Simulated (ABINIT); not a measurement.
A self-consistent single point of MgF2 (P4_2/mnm, 6 atoms in the cell) with ABINIT.

Method: PBE, norm-conserving pseudopotentials (PseudoDojo nc-sr-05 PBE standard) (plane waves; ABINIT).

The change in words: lattice scaled by 0.97. Reference geometry:
```xyz
6
Lattice="4.6152 0.0000 0.0000 0.0000 4.6152 0.0000 0.0000 0.0000 3.0478" Properties=species:S:1:pos:R:3 pbc="T T T"
Mg     2.3076     2.3076     1.5239
Mg     0.0000     0.0000     0.0000
F      3.2172     3.2172     0.0000
F      1.3980     1.3980     0.0000
F      3.7056     0.9096     1.5239
F      0.9096     3.7056     1.5239
```

Reference input (self-consistent single point, DFT, PBE, plane waves, norm-conserving pseudopotentials (PseudoDojo nc-sr-05 PBE standard)): pseudos = [Mg.upf, F.upf]; ecut = 42 Ha; ixc = 11; occopt = 1; ngkpt = 3 3 5; nshiftk = 1; shiftk = 0 0 0; potentials = PseudoDojo nc-sr-05 PBE standard; nband = 28; kptopt = 1; nstep = 60; tolvrs = 1e-12. This run's input differs from it in these lines:

```diff
@@ -3,3 +3,3 @@
 pseudos "Mg.upf, F.upf"
-acell 8.7214640104 8.7214640104 5.7594694881
+acell 8.4598200901 8.4598200901 5.5866861594
 rprim
```

Output (repeated stretches shortened):

```
--- !BeginCycle
solver: {iscf: 7, nstep: 60, nline: 4, wfoptalg: 0, }
tolerances: {tolvrs: 1.00E-12, }
...

     iter   Etot(hartree)      deltaE(h)  residm     vres2
 ETOT  1  -217.58201350416    -2.176E+02 1.526E-01 4.097E+02
 ETOT  2  -217.68457914400    -1.026E-01 1.110E-02 3.606E+02
 ETOT  3  -217.83281670898    -1.482E-01 3.980E-03 3.704E+00
 ETOT  4  -217.83423508198    -1.418E-03 1.761E-03 2.876E-02
 ETOT  5  -217.83424262434    -7.542E-06 8.036E-04 2.084E-03
   [... 2 lines left out ...]
 ETOT  8  -217.83424319267    -8.705E-10 1.451E-04 3.560E-08
 ETOT  9  -217.83424319269    -1.694E-11 7.141E-05 1.077E-09
 ETOT 10  -217.83424319269     2.899E-12 5.935E-05 2.031E-11
 ETOT 11  -217.83424319268     5.684E-12 4.115E-05 2.563E-13
 At SCF step   11       vres2   =  2.56E-13 < tolvrs=  1.00E-12 =>converged.

 Cartesian components of stress tensor (hartree/bohr^3)
  sigma(1 1)= -5.74603341E-04  sigma(3 2)=  0.00000000E+00
  sigma(2 2)= -5.74603341E-04  sigma(3 1)=  0.00000000E+00
  sigma(3 3)= -6.43293138E-04  sigma(2 1)=  0.00000000E+00

 ----iterations are completed or convergence reached----

 reduced coordinates (array xred) for    6 atoms
       0.500000000000      0.500000000000      0.500000000000
       0.000000000000      0.000000000000      0.000000000000
       0.697080000000      0.697080000000      0.000000000000
       0.302920000000      0.302920000000      0.000000000000
       0.802920000000      0.197080000000      0.500000000000
       0.197080000000      0.802920000000      0.500000000000
 cartesian forces (eV/Angstrom) at end:
   [... lines left out ...]
 Fermi (or HOMO) energy (hartree) =   0.03009   Average Vxc (hartree)=  -0.38294
 Fermi (or HOMO) energy (eV) =   0.81877   Average Vxc (eV)= -10.42030
   [... lines left out ...]
total_energy        : -2.17834243192682E+02
total_energy_eV     : -5.92757120936865E+03
band_energy         : -3.29310872983383E+01
...

-Cartesian components of stress tensor (GPa)         [Pressure=  1.7579E+01 GPa]
- sigma(1 1)= -1.69054111E+01  sigma(3 2)=  0.00000000E+00
- sigma(2 2)= -1.69054111E+01  sigma(3 1)=  0.00000000E+00
- sigma(3 3)= -1.89263344E+01  sigma(2 1)=  0.00000000E+00

 Calculation completed.
```

The run converged in 11 iterations. Against the reference run the free energy rises by 63.8 meV/atom, the pressure goes from 4.94 to 17.58 GPa, the largest force goes from 0.020 to 0.174 eV/Å and the gap on the mesh goes from 7.190 to 7.864 eV.

The starting cell comes from a database of computed structures (which also holds hypothetical and non-ambient phases and stackings), without a prior relaxation at this level. For this run, on top of that: lattice scaled by 0.97.

Cost on one core of a shared machine: roughly 30 s.
